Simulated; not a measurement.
The gradient vanishes at this geometry of [acetic acid]+ (point group Cs).

```xyz
8

C     -0.6311    -0.4780     0.3035
C      0.7278     0.1269    -0.0197
O      0.9529     1.1416    -0.7853
O      1.6650    -0.4722     0.5489
H     -1.3859     0.1166    -0.2426
H     -0.6525    -1.5276    -0.0223
H     -0.8064    -0.4283     1.3876
H      0.1302     1.5210    -1.1700
```
Charge +1, spin multiplicity 2.

Problem. Minimum or saddle, according to PBE-D3(BJ)/def2-TZVP, unrestricted as run?

Solution. First-order saddle, 190i cm⁻¹. Modes (cm⁻¹): 190i, 377, 488, 522, 620, 752 (the lowest ones). The lowest imaginary mode moves mainly H5, H6, H7. Stepping along it and relaxing lowers the energy by 1.92 kcal/mol: the bonds are kept (that point against this one: another conformation or arrangement), and the point group is then Cs (minimum). The finite-difference Hessian keeps the D3 coordination weights fixed. Another start of this set ends 2.47 kcal/mol lower than the final point (same bonds; that end against this one: another conformation, H–O–C–O torsions 0° against 180°; Cs). At the final point <S²> = 0.75.
